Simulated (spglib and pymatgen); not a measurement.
```cif
data_Ce2Tl2Zn2
_chemical_formula_sum 'Ce2 Zn2 Tl2'
_space_group_name_H-M_alt 'P63/mmc'
_space_group_IT_number 194
_space_group_name_Hall '-P 6c 2c'
_cell_length_a 4.82858
_cell_length_b 4.82858
_cell_length_c 7.46828
_cell_angle_alpha 90.000
_cell_angle_beta 90.000
_cell_angle_gamma 120.000
loop_
_atom_site_label
_atom_site_type_symbol
_atom_site_symmetry_multiplicity
_atom_site_Wyckoff_symbol
_atom_site_fract_x
_atom_site_fract_y
_atom_site_fract_z
_atom_site_occupancy
Ce1 Ce 2 a 0.00000 0.00000 0.00000 1
Zn1 Zn 2 d 0.66667 0.33333 0.25000 1
Tl1 Tl 2 c 0.33333 0.66667 0.25000 1
```

Task: Which lines does a powder of this crystal give with Fe Kα radiation (λ = 1.93735 Å)?

Result: Simulated powder pattern, Fe Kα, λ = 1.93735 Å (kinematic, ideal powder, no thermal factors, no anomalous dispersion; the 30 strongest lines at most, above 1 %, up to 2θ = 90°):

```tsv
2θ (°)	d (Å)	I/Imax (%)	hkl
30.07	3.734	9.0	(0002)
30.79	3.649	34	(1 0 -1 1)
40.70	2.785	100	(1 0 -1 2)
47.31	2.414	75	(1 1 -2 0)
53.85	2.139	8.1	(1 0 -1 3)
57.08	2.027	10	(1 1 -2 2)
57.52	2.013	6.8	(2 0 -2 1)
62.51	1.867	11	(0004)
64.14	1.824	28	(2 0 -2 2)
74.46	1.601	3.5	(2 0 -2 3)
77.58	1.546	6.3	(2 1 -3 1)
81.97	1.477	33	(1 1 -2 4)
83.44	1.456	28	(2 1 -3 2)
87.05	1.407	2.5	(1 0 -1 5)
88.05	1.394	14	(3 0 -3 0)
```

Coordinates from mp-1018669 of the Materials Project (computed, not measured). (spglib and pymatgen; tolerance 0.01 Å.)
